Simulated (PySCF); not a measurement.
Gas-phase reaction: 3 HBO2 + 2 B3O3H3 → 3 B(OH)3 + 3 B2O

Method: PySCF energies plus ideal-gas RRHO corrections (1 bar). † marks an energy on the PBE0/def2-TZVP geometry and frequencies. MP2 and CCSD(T) freeze the core. All species are closed-shell singlets. B3LYP is the form with VWN-RPA correlation. MP2 isn't extrapolated to the basis-set limit. CCSD(T) isn't extrapolated to the basis-set limit. Strong static correlation: B2O.

```json
[
 {"level": "B3LYP/def2-TZVP†", "ΔH°(298 K), kJ": "1571"},
 {"level": "CCSD(T)/def2-SVP†", "ΔH°(298 K), kJ": "(withheld)"},
 {"level": "CCSD(T)/def2-TZVPP†", "ΔH°(298 K), kJ": "1447"},
 {"level": "HF/def2-TZVP†", "ΔH°(298 K), kJ": "1392"},
 {"level": "M06-2X/def2-TZVP†", "ΔH°(298 K), kJ": "1547"},
 {"level": "MP2/def2-TZVPP†", "ΔH°(298 K), kJ": "(withheld)"},
 {"level": "PBE/def2-TZVP†", "ΔH°(298 K), kJ": "1614"},
 {"level": "PBE0/def2-SVP†", "ΔH°(298 K), kJ": "(withheld)"},
 {"level": "LDA/def2-TZVP†", "ΔH°(298 K), kJ": "(withheld)"}
]
```

Complete the blanks.


- CCSD(T)/def2-SVP†, ΔH°(298 K), kJ: 1535
- MP2/def2-TZVPP†, ΔH°(298 K), kJ: 1598
- PBE0/def2-SVP†, ΔH°(298 K), kJ: 1662
- LDA/def2-TZVP†, ΔH°(298 K), kJ: 1719
